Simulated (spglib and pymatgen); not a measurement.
# Ba(SmSe₂)₂ structure problem

Space group Pnma (No. 62); a = 12.912 Å, b = 4.288 Å, c = 15.410 Å, α = β = γ = 90.00°

```csv
atom,site,symmetry,x,y,z
Ba,4c,.m.,0.2424,0.7500,0.3373
Sm,4c,.m.,0.0689,0.7500,0.1083
Sm,4c,.m.,0.4212,0.2500,0.1012
Se,4c,.m.,0.2077,0.2500,0.1690
Se,4c,.m.,0.1287,0.2500,0.4757
Se,4c,.m.,0.0226,0.2500,0.7173
Se,4c,.m.,0.4169,0.2500,0.4212
```

Question: Compute the powder pattern for Cu Kα radiation (λ = 1.54184 Å).

Answer: Simulated powder pattern, Cu Kα, λ = 1.54184 Å (kinematic, ideal powder, no thermal factors, no anomalous dispersion; the 30 strongest lines at most, above 1 %, up to 2θ = 90°):

| 2θ (°) | d (Å) | I/Imax (%) | hkl |
|---|---|---|---|
| 13.72 | 6.456 | 17 | (200) |
| 17.93 | 4.948 | 18 | (202) |
| 23.09 | 3.852 | 51 | (004) |
| 23.68 | 3.757 | 93 | (302) |
| 24.74 | 3.598 | 55 | (112) |
| 24.93 | 3.572 | 33 | (210) |
| 27.09 | 3.292 | 26 | (013) |
| 27.97 | 3.190 | 100 | (113) |
| 28.25 | 3.159 | 17 | (401) |
| 29.80 | 2.998 | 16 | (105) |
| 29.98 | 2.980 | 61 | (311) |
| 30.01 | 2.977 | 45 | (402) |
| 31.99 | 2.798 | 36 | (114) |
| 34.23 | 2.619 | 86 | (214) |
| 34.30 | 2.615 | 26 | (313) |
| 34.79 | 2.579 | 59 | (410) |
| 35.29 | 2.543 | 32 | (411) |
| 37.70 | 2.386 | 53 | (206) |
| 40.92 | 2.205 | 19 | (306) |
| 41.58 | 2.172 | 30 | (116) |
| 41.98 | 2.152 | 23 | (600) |
| 42.15 | 2.144 | 73 | (020) |
| 42.17 | 2.143 | 52 | (414) |
| 42.52 | 2.126 | 37 | (512) |
| 43.40 | 2.085 | 43 | (216) |
| 48.45 | 1.879 | 26 | (604) |
| 48.91 | 1.862 | 27 | (322) |
| 52.61 | 1.740 | 18 | (422) |
| 57.81 | 1.595 | 30 | (226) |
| 66.13 | 1.413 | 20 | (624) |

Structure: Materials Project mp-1193757, relaxed with DFT. Analysis: spglib and pymatgen, 0.01 Å.
